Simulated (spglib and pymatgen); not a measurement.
An unreduced description of a crystal follows.

```
CELL_PARAMETERS angstrom
     -4.00150     0.00000    -4.00150
      8.00300     8.00300     8.00300
      4.00150     4.00150     0.00000
ATOMIC_POSITIONS crystal
  Mg 0.88749 0.67735 0.74571
  Mo 0.88749 0.17735 0.74571
  O  0.40201 0.93461 0.74571
  O  0.37297 0.42009 0.74571
  O  0.88749 0.93461 0.23119
  O  0.37297 0.42009 0.26023
  O  0.88749 0.42009 0.26023
  O  0.40201 0.93461 0.23119
  Sr 0.88749 0.42735 0.74571
  Sr 0.88749 0.92735 0.74571
```

Find the space group, the conventional cell and the occupied Wyckoff positions.

Cubic, point group m-3m, Pearson symbol cF40; the primitive cell holds 10 atoms. Sites, in one of the equivalent choices of origin:

Space group Fm-3m (No. 225); a = b = c = 8.003 Å, α = β = γ = 90.00°

```json
[
 {"atom": "Sr", "site": "8c", "symmetry": "-43m", "x": "0.2500", "y": "0.2500", "z": "0.2500"},
 {"atom": "Mg", "site": "4b", "symmetry": "m-3m", "x": "0.5000", "y": "0.5000", "z": "0.5000"},
 {"atom": "Mo", "site": "4a", "symmetry": "m-3m", "x": "0.0000", "y": "0.0000", "z": "0.0000"},
 {"atom": "O", "site": "24e", "symmetry": "4m.m", "x": "0.0000", "y": "0.0000", "z": "0.2427"}
]
```

Coordinates from mp-1206730 of the Materials Project (computed, not measured). Worked out with spglib and pymatgen to 0.01 Å.
